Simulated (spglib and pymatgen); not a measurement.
**HoInPt: one structure**

```
CELL_PARAMETERS angstrom
      7.60734     0.00000     0.00000
     -3.80367     6.58815     0.00000
      0.00000     0.00000     3.83579
ATOMIC_POSITIONS crystal
  Ho 0.00000 0.40627 0.00000
  Ho 0.40627 0.00000 0.00000
  Ho 0.59373 0.59373 0.00000
  In 0.00000 0.73870 0.50000
  In 0.73870 0.00000 0.50000
  In 0.26130 0.26130 0.50000
  Pt 0.00000 0.00000 0.00000
  Pt 0.66667 0.33333 0.50000
  Pt 0.33333 0.66667 0.50000
```

**Question.** Give the reciprocal lattice vectors (with 2π) and the volume of the Brillouin zone.

**Answer.** rows in 1/Å:
```
0.8259  0.4769  0.0000
0.0000  0.9537  0.0000
0.0000  0.0000  1.6380
```

Zone volume 1.290 Å⁻³.

**Question.** Reduce the Γ-centred 6×6×10 Monkhorst–Pack mesh by symmetry and time reversal: how many points are left?

**Answer.** 42 of 360.

The structure is the DFT-relaxed one (GGA, GGA+U or r2SCAN) of Materials Project entry mp-21290. (spglib and pymatgen; tolerance 0.01 Å.)
